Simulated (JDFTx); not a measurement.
An input for JDFTx (a modified build) (Co(100), linear PCM (GLSSA13), water, 1 M NaF; bohr, hartree) and the course of its log:

```
lattice \
  4.6946188891 0.0000000000 0.0000000000 \
  0.0000000000 4.6946188891 0.0000000000 \
  0.0000000000 0.0000000000 43.4637008664
coords-type Lattice
ion Co 0.0000000000 0.0000000000 -0.1527526090 0
ion Co 0.5000000000 0.5000000000 -0.0763763040 0
ion Co 0.0000000000 0.0000000000 0.0000000000 0
ion Co 0.5000000000 0.5000000000 0.0763763040 0
ion Co 0.0000000000 0.0000000000 0.1527526090 0
ion-species pseudo/co_pbe_v1.2.upf
elec-cutoff 20 100
elec-ex-corr gga-PW91
coulomb-interaction Slab 001
coulomb-truncation-embed 0 0 0
kpoint-folding 10 10 1
elec-smearing Fermi 0.004
elec-n-bands 58
spintype z-spin
elec-initial-magnetization 8.5 no
initial-magnetic-moments Co 1.7 1.7 1.7 1.7 1.7
elec-initial-charge -0.0616
electronic-scf nIterations 100 energyDiffThreshold 1e-08 mixFraction 0.3
fluid LinearPCM
pcm-variant GLSSA13
fluid-solvent H2O
fluid-cation Na+ 1
fluid-anion F- 1
fluid-minimize nIterations 400 knormThreshold 1e-11
wavefunction read f0.wfns
elec-initial-eigenvals f0.eigenvals
fluid-initial-state f0.fluidState
dump-name f0_q0.$VAR
dump End State Ecomponents EigStats BandEigs Forces ElecDensity IonicPositions Fillings Kpoints Dtot FluidDebug BoundCharge FluidDensity
```

```
[one cycle in 5 is shown, and the last three; fluid-solver lines are left out]
	FillingsUpdate:  mu: -0.244726277  nElectrons: 84.938400  magneticMoment: [ Abs: 9.55551  Tot: +8.82563 ]
SCF: Cycle:  0   F: -742.059009495164105   dF: +1.739e+00   |Residual|: 5.955e-01   |deigs|: 2.642e-03
	FillingsUpdate:  mu: -0.211915974  nElectrons: 84.938400  magneticMoment: [ Abs: 9.41056  Tot: +8.76942 ]
SCF: Cycle:  5   F: -743.775432011571183   dF: -5.402e-03   |Residual|: 1.258e-01   |deigs|: 5.348e-03
	FillingsUpdate:  mu: -0.182000415  nElectrons: 84.938400  magneticMoment: [ Abs: 9.50929  Tot: +8.79083 ]
SCF: Cycle: 10   F: -743.800200666618935   dF: -3.241e-04   |Residual|: 5.453e-03   |deigs|: 5.263e-03
	FillingsUpdate:  mu: -0.174079261  nElectrons: 84.938400  magneticMoment: [ Abs: 9.54029  Tot: +8.80526 ]
SCF: Cycle: 15   F: -743.800391375681670   dF: -2.419e-05   |Residual|: 2.097e-03   |deigs|: 1.632e-03
	FillingsUpdate:  mu: -0.175315264  nElectrons: 84.938400  magneticMoment: [ Abs: 9.53775  Tot: +8.81469 ]
SCF: Cycle: 20   F: -743.800408117915026   dF: -2.004e-06   |Residual|: 5.206e-04   |deigs|: 8.340e-04
	FillingsUpdate:  mu: -0.174948682  nElectrons: 84.938400  magneticMoment: [ Abs: 9.53677  Tot: +8.81623 ]
SCF: Cycle: 25   F: -743.800409606475455   dF: +5.189e-07   |Residual|: 4.593e-04   |deigs|: 4.320e-04
	FillingsUpdate:  mu: -0.175183501  nElectrons: 84.938400  magneticMoment: [ Abs: 9.53623  Tot: +8.81546 ]
SCF: Cycle: 30   F: -743.800410201779982   dF: -3.123e-08   |Residual|: 1.077e-04   |deigs|: 3.794e-05
	FillingsUpdate:  mu: -0.175075300  nElectrons: 84.938400  magneticMoment: [ Abs: 9.53625  Tot: +8.81525 ]
SCF: Cycle: 35   F: -743.800409856776014   dF: +3.805e-07   |Residual|: 2.861e-04   |deigs|: 2.641e-05
	FillingsUpdate:  mu: -0.175106340  nElectrons: 84.938400  magneticMoment: [ Abs: 9.53625  Tot: +8.81515 ]
SCF: Cycle: 40   F: -743.800410144734997   dF: -2.238e-08   |Residual|: 1.429e-04   |deigs|: 5.455e-06
	FillingsUpdate:  mu: -0.175101913  nElectrons: 84.938400  magneticMoment: [ Abs: 9.53626  Tot: +8.81515 ]
SCF: Cycle: 45   F: -743.800410225543487   dF: +8.822e-09   |Residual|: 5.861e-05   |deigs|: 1.029e-05
	FillingsUpdate:  mu: -0.175118564  nElectrons: 84.938400  magneticMoment: [ Abs: 9.53627  Tot: +8.81512 ]
SCF: Cycle: 50   F: -743.800410211631856   dF: -7.159e-09   |Residual|: 6.364e-05   |deigs|: 1.832e-06
	FillingsUpdate:  mu: -0.175110133  nElectrons: 84.938400  magneticMoment: [ Abs: 9.53626  Tot: +8.81512 ]
SCF: Cycle: 55   F: -743.800410237013807   dF: -2.643e-08   |Residual|: 4.399e-05   |deigs|: 6.027e-06
	FillingsUpdate:  mu: -0.175106757  nElectrons: 84.938400  magneticMoment: [ Abs: 9.53626  Tot: +8.81511 ]
SCF: Cycle: 60   F: -743.800410243632200   dF: -5.148e-10   |Residual|: 2.456e-05   |deigs|: 1.717e-06
	FillingsUpdate:  mu: -0.175118810  nElectrons: 84.938400  magneticMoment: [ Abs: 9.53626  Tot: +8.81512 ]
SCF: Cycle: 65   F: -743.800410224888651   dF: -4.647e-08   |Residual|: 6.478e-05   |deigs|: 2.375e-05
	FillingsUpdate:  mu: -0.175110819  nElectrons: 84.938400  magneticMoment: [ Abs: 9.53626  Tot: +8.81511 ]
SCF: Cycle: 70   F: -743.800410239824714   dF: -7.291e-08   |Residual|: 3.919e-05   |deigs|: 1.240e-05
	FillingsUpdate:  mu: -0.175119899  nElectrons: 84.938400  magneticMoment: [ Abs: 9.53625  Tot: +8.81512 ]
SCF: Cycle: 75   F: -743.800410157600481   dF: +7.822e-08   |Residual|: 1.394e-04   |deigs|: 1.876e-05
	FillingsUpdate:  mu: -0.175096785  nElectrons: 84.938400  magneticMoment: [ Abs: 9.53626  Tot: +8.81511 ]
SCF: Cycle: 80   F: -743.800410213519740   dF: +2.651e-08   |Residual|: 1.144e-04   |deigs|: 1.196e-05
	FillingsUpdate:  mu: -0.175095837  nElectrons: 84.938400  magneticMoment: [ Abs: 9.53626  Tot: +8.81511 ]
SCF: Cycle: 85   F: -743.800410243540114   dF: -9.325e-09   |Residual|: 1.655e-05   |deigs|: 1.932e-05
	FillingsUpdate:  mu: -0.175088281  nElectrons: 84.938400  magneticMoment: [ Abs: 9.53625  Tot: +8.81512 ]
SCF: Cycle: 90   F: -743.800410242880844   dF: -2.295e-08   |Residual|: 8.588e-06   |deigs|: 2.625e-05
	FillingsUpdate:  mu: -0.175094844  nElectrons: 84.938400  magneticMoment: [ Abs: 9.53625  Tot: +8.81512 ]
SCF: Cycle: 95   F: -743.800410243347073   dF: -1.629e-08   |Residual|: 1.842e-05   |deigs|: 1.104e-05
	FillingsUpdate:  mu: -0.175109875  nElectrons: 84.938400  magneticMoment: [ Abs: 9.53625  Tot: +8.81512 ]
SCF: Cycle: 97   F: -743.800410232473610   dF: -1.405e-07   |Residual|: 5.441e-05   |deigs|: 4.622e-06
	FillingsUpdate:  mu: -0.175096736  nElectrons: 84.938400  magneticMoment: [ Abs: 9.53626  Tot: +8.81511 ]
SCF: Cycle: 98   F: -743.800410244375030   dF: -1.190e-08   |Residual|: 9.810e-06   |deigs|: 1.302e-05
	FillingsUpdate:  mu: -0.175111014  nElectrons: 84.938400  magneticMoment: [ Abs: 9.53626  Tot: +8.81511 ]
SCF: Cycle: 99   F: -743.800410185646911   dF: +5.873e-08   |Residual|: 1.193e-04   |deigs|: 1.451e-05
SCF: None of the convergence criteria satisfied after 100 iterations.
IonicMinimize: Iter:   0  F: -743.800410185646911  |grad|_K:  0.000e+00
IonicMinimize: Converged (|grad|_K<1.000000e-04).
```

This run gave no converged result. The loop ran out of cycles short of its threshold. It has stalled and not diverged: the last ten energies span 2e-07 Ha, so the total is near its end, but levels, forces and charges aren't shown converged.
